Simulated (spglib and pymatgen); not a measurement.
RbTaCl6 structure problem

RbTaCl6: monoclinic, a = 12.1051 Å, b = 6.2862 Å, c = 12.2163 Å, α = 90.00°, β = 101.82°, γ = 90.00°.

**Question.** Compute d for (-1 1 3) and (2 0 -1) and their interplanar angle.

**Answer.** d(-1 1 3) = 3.396 Å, d(2 0 -1) = 5.802 Å, angle between normals 119.7°; both lie in the zone [-1 5 -2].

**Question.** Give the spacings of the planes (312) and (031) and the angle between them.

**Answer.** d(312) = 2.724 Å, d(031) = 2.064 Å, angle between normals 58.0°; both lie in the zone [-5 -3 9].

**Question.** Compute d for (-2 0 3) and (-1 2 3) and their interplanar angle.

**Answer.** d(-2 0 3) = 3.674 Å, d(-1 2 3) = 2.480 Å, angle between normals 54.2°; both lie in the zone [-6 3 -4].

Coordinates from mp-1209080 of the Materials Project (computed, not measured). Analysis: spglib and pymatgen, 0.01 Å.
